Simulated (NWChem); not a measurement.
# C₂H₄BFO₂; SMILES O=CCB(O)F

```xyz
10

O      0.1583    -2.4857     0.4467
C     -0.4047    -1.5676    -0.1062
C      0.2997    -0.4243    -0.8002
B      0.0739     0.9534    -0.0593
O      1.1066     1.7969     0.1671
F     -1.1620     1.2982     0.3429
H     -1.5157    -1.5068    -0.1178
H      1.3633    -0.6526    -0.9058
H     -0.1443    -0.3166    -1.8034
H      0.8223     2.6062     0.6216
```
Atoms are numbered in this order, from 1.

Program: NWChem. Pople sets run with spherical d functions. Structure relaxed at the B3LYP/6-31G* (spherical d) level. GIAO values for the isolated, static molecule; σ is the absolute isotropic shielding, δ = σ(reference) − σ with the isolated reference molecule computed at the same levels (11B: boron trifluoride, 13C: tetramethylsilane, 19F: trichlorofluoromethane, 1H: tetramethylsilane, 17O: water).

For level KT2/pcSseg-1:

```yaml
"δ B4 (ppm)": 15.3
"δ O5 (ppm)": 136.8
"δ F6 (ppm)": -115.1
"δ H9 (ppm)": 2.34
"δ H10 (ppm)": 4.53
```

Problem. What are these values for level Hartree-Fock/6-31G*?

Solution. 
| Item | Value |
|---|---|
| δ B4 (ppm) | 18.8 |
| δ O5 (ppm) | 85.1 |
| δ F6 (ppm) | -54.3 |
| δ H9 (ppm) | 1.85 |
| δ H10 (ppm) | 4.19 |
